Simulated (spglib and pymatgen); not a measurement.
Space group I4/mcm (No. 140); a = 7.9606 Å, b = 7.9606 Å, c = 13.7454 Å, α = 90.00°, β = 90.00°, γ = 90.00°

| atom | site | symmetry | x | y | z |
|---|---|---|---|---|---|
| Ba | 4a | 422 | 0.0000 | 0.0000 | 0.2500 |
| Pr | 8h | m.2m | 0.1622 | 0.3378 | 0.0000 |
| Zn | 4b | -42m | 0.0000 | 0.5000 | 0.2500 |
| S | 16l | ..m | 0.3513 | 0.1487 | 0.1342 |
| S | 4c | 4/m.. | 0.0000 | 0.0000 | 0.0000 |

Question: Decompose the zone-centre vibrations into irreducible representations and say which are IR or Raman active.

Answer: Point group 4/mmm, 18 atoms in the primitive cell, 54 modes. Γ = 3A1g + 3A2g + 2B1g + 4B2g + 6Eg + 2A1u + 6A2u + 3B1u + B2u + 9Eu. Acoustic: A2u + Eu. IR active: 5A2u + 8Eu. Raman active: 3A1g + 2B1g + 4B2g + 6Eg. Silent: 3A2g + 2A1u + 3B1u + B2u. (Labels as in phonopy's character tables, standard setting.)

The structure is the DFT-relaxed one (GGA, GGA+U or r2SCAN) of Materials Project entry mp-16454. Worked out with spglib and pymatgen to 0.01 Å.
